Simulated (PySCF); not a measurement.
A run for PySCF: D3(BJ) and D4 dispersion corrections on CH3FOPb (SMILES C[O][Pb][F]), a point of a torsion scan.

```python
from pyscf import gto
from pyscf.dispersion import dftd3, dftd4

mol = gto.M(
    atom='''
    C    -0.96294778   -0.17310090    0.22493331
    O    -0.32765680    1.03666593   -0.02136319
    Pb    0.03393681    2.65460184   -1.24247665
    F    -1.10070187    2.39233765   -3.00922114
    H    -0.69357056   -0.91656445   -0.53337530
    H    -2.05168814   -0.05243854    0.20813580
    H    -0.66404819   -0.54916300    1.21065878
    ''',
    basis='def2-svp',
    charge=0, spin=0, verbose=0, max_memory=1800)
d3, d4 = {}, {}
for xc in ['hf', 'pbe', 'blyp', 'revpbe', 'tpss', 'r2scan', 'b3lyp', 'pbe0', 'bhlyp', 'camb3lyp', 'b2plyp']:
    d3[xc] = float(dftd3.DFTD3Dispersion(mol, xc=xc, version='d3bj', atm=False).get_dispersion()['energy'])
    print(f'D3(BJ) {xc:10s} {d3[xc]:14.8f} Eh')
for xc in ['hf', 'pbe', 'blyp', 'revpbe', 'tpss', 'r2scan', 'b3lyp', 'pbe0', 'bhlyp', 'camb3lyp', 'b2plyp']:
    d4[xc] = float(dftd4.DFTD4Dispersion(mol, xc={'camb3lyp': 'cam-b3lyp'}.get(xc, xc), atm=True).get_dispersion()['energy'])
    print(f'D4     {xc:10s} {d4[xc]:14.8f} Eh')
```

Program output:

```
D3(BJ) hf            -0.03220801 Eh
D3(BJ) pbe           -0.00391094 Eh
D3(BJ) blyp          -0.00878696 Eh
D3(BJ) revpbe        -0.00953270 Eh
D3(BJ) tpss          -0.00511186 Eh
D3(BJ) r2scan        -0.00110988 Eh
D3(BJ) b3lyp         -0.00728387 Eh
D3(BJ) pbe0          -0.00356365 Eh
D3(BJ) bhlyp         -0.00609380 Eh
D3(BJ) camb3lyp      -0.00354692 Eh
D3(BJ) b2plyp        -0.00365353 Eh
D4     hf            -0.01519678 Eh
D4     pbe           -0.00441323 Eh
D4     blyp          -0.00959238 Eh
D4     revpbe        -0.01273271 Eh
D4     tpss          -0.00593483 Eh
D4     r2scan        -0.00103578 Eh
D4     b3lyp         -0.00718984 Eh
D4     pbe0          -0.00375329 Eh
D4     bhlyp         -0.00599880 Eh
D4     camb3lyp      -0.00386883 Eh
D4     b2plyp        -0.00306971 Eh
```

The run finished.

Cost: roughly 0.04 core-seconds.
